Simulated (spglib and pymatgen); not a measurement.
# TmNi4B in P6/mmm

Space group P6/mmm (No. 191); a = b = 4.897 Å, c = 6.864 Å, α = β = 90.00°, γ = 120.00°

| atom | site | symmetry | x | y | z |
|---|---|---|---|---|---|
| Tm | 1b | 6/mmm | 0.0000 | 0.0000 | 0.5000 |
| Tm | 1a | 6/mmm | 0.0000 | 0.0000 | 0.0000 |
| Ni | 6i | 2mm | 0.5000 | 0.5000 | 0.2910 |
| Ni | 2c | -6m2 | 0.3333 | 0.6667 | 0.0000 |
| B | 2d | -6m2 | 0.3333 | 0.6667 | 0.5000 |

The cell is strained by +2 % along [110]; perpendicular directions and fractional coordinates are kept.

Question: Which space group has the crystal after this change?

Answer: Orthorhombic, point group mmm (order 8, from 24), Pearson symbol oS24. (No energy is implied.) Sites in one of the equivalent settings:

Space group Cmmm (No. 65); a = 4.9945 Å, b = 8.4810 Å, c = 6.8641 Å, α = 90.00°, β = 90.00°, γ = 90.00°

```tsv
atom	site	symmetry	x	y	z
Tm	2d	mmm	0.5000	0.5000	0.5000
Tm	2a	mmm	0.0000	0.0000	0.0000
Ni	8m	..2	0.2500	0.2500	0.2910
Ni	4l	mm2	0.0000	0.5000	0.2910
Ni	4i	m2m	0.0000	0.3333	0.0000
B	4j	m2m	0.5000	0.1667	0.5000
```

Structure: Materials Project mp-10129, relaxed with DFT. By spglib and pymatgen, symprec 0.01 Å.
